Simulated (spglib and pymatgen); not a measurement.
A powder of Rb$_{4}$TmI$_{6}$ is trigonal.

Simulated powder pattern, Co Kα, λ = 1.79026 Å (kinematic, ideal powder, no thermal factors, no anomalous dispersion; the 18 strongest lines at most, above 1 %, up to 2θ = 90°):

| 2θ (°) | I/Imax (%) |
|---|---|
| 14.40 | 30 |
| 14.56 | 43 |
| 22.89 | 10 |
| 29.37 | 14 |
| 30.86 | 54 |
| 32.63 | 24 |
| 32.85 | 75 |
| 34.35 | 100 |
| 36.38 | 18 |
| 38.74 | 19 |
| 44.41 | 24 |
| 47.20 | 15 |
| 47.94 | 16 |
| 51.47 | 20 |
| 53.23 | 16 |
| 62.28 | 10 |
| 66.41 | 23 |
| 81.93 | 12 |

Problem. Index the lines and give the lattice centring and cell parameters.

Solution. Centring R, a = b = 14.2828 Å, c = 17.2054 Å, α = β = 90.00°, γ = 120.00°. Lines: 14.40° (1 1 -2 0), 14.56° (0 1 -1 2), 22.89° (2 1 -3 1), 29.37° (0 2 -2 4), 30.86° (1 3 -4 1), 32.63° (3 1 -4 2), 32.85° (2 1 -3 4), 34.35° (2 2 -4 3), 36.38° (0006), 38.74° (4 1 -5 0), 44.41° (3 2 -5 4), 47.20° (2 2 -4 6), 47.94° (5 1 -6 1), 51.47° (6 0 -6 0), 53.23° (1 3 -4 7), 62.28° (5 3 -8 2)+(0 7 -7 2), 66.41° (3 5 -8 4)+(7 0 -7 4), 81.93° (5 3 -8 8)+(0 7 -7 8). The structure behind the pattern has space group R-3c, hexagonal axes (No. 167); the lines alone need not fix it.

The structure is the DFT-relaxed one (GGA, GGA+U or r2SCAN) of Materials Project entry mp-568627. Worked out with spglib and pymatgen to 0.01 Å.
